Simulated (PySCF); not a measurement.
Gas-phase reaction: C₃H₄ (cyclic) ⇌ C₃H₄ (propyne)

Computed with PySCF and rigid-rotor harmonic-oscillator thermochemistry at 1 bar. 'Table' is the NASA 1993 thermochemical table (part measured, part estimated). † marks an energy on the PBE0/def2-TZVP geometry and frequencies; other levels use their own. CCSD(T) freezes the core. 6-31G* has spherical d functions here. All species are closed-shell singlets. B3LYP is the form with VWN-RPA correlation. CCSD(T) isn't extrapolated to the basis-set limit; its ΔH°(298 K) is -89.2 kJ in def2-SVP and -97.7 kJ in def2-TZVPP. The harmonic model lacks anharmonicity and excited electronic states, which grow with temperature; levels with a mode under 35 cm⁻¹ are left out. The table's entry may be an old estimate for C₃H₄ (cyclic) (not checked at source).

log10 K (1 bar standard state):

| T (K) | table | B3LYP/6-31G* | CCSD(T)/def2-SVP† | CCSD(T)/def2-TZVPP† |
|---|---|---|---|---|
| 500 | 10.0 | 9.6 | 9.6 | 10.5 |
| 600 | 8.4 | 8.0 | 8.0 | 8.8 |
| 800 | 6.4 | 6.1 | 6.1 | 6.7 |
| 1400 | 3.8 | 3.7 | 3.7 | 4.0 |
| 2000 | 2.8 | 2.7 | 2.7 | 2.9 |
Ten kJ in ΔG° is worth 1.04 decades in K at 500 K and 0.26 at 2000 K.
